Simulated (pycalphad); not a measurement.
Source of the numbers: pycalphad with the COST 507 light-alloy database (1999); pressure 1 atm. The data set is of 1999 and partly superseded. Diffusion is slow at the low end, where real alloys seldom reach equilibrium.

Molar enthalpy of Cu-0.11Al (at.%) in equilibrium (SER reference):

```
T (°C)  H (kJ/mol)  phases
------  ----------  ------
1227         46.91  LIQUID
1147         44.40  LIQUID
1107         43.15  LIQUID
1067         28.67  FCC_A1
1027         27.48  FCC_A1
987          26.30  FCC_A1
907          23.95  FCC_A1
827          21.62  FCC_A1
747          19.32  FCC_A1
667          17.04  FCC_A1
587          14.79  FCC_A1
507          12.57  FCC_A1
427          10.37  FCC_A1
347           8.21  FCC_A1
267           6.08  FCC_A1
```

Cooling from 1107 °C to 1067 °C, across the freezing range, releases 14.5 kJ/mol, or 228 J/g. The slope is 31 J/(mol K) in the liquid and 30 J/(mol K) just below the solidus, where it includes any heat of precipitation. Liquidus 1085 °C, solidus 1085 °C. Changes were sought between steps of 40 K, so a narrower field can be missed.

FCC_A1 is fcc.
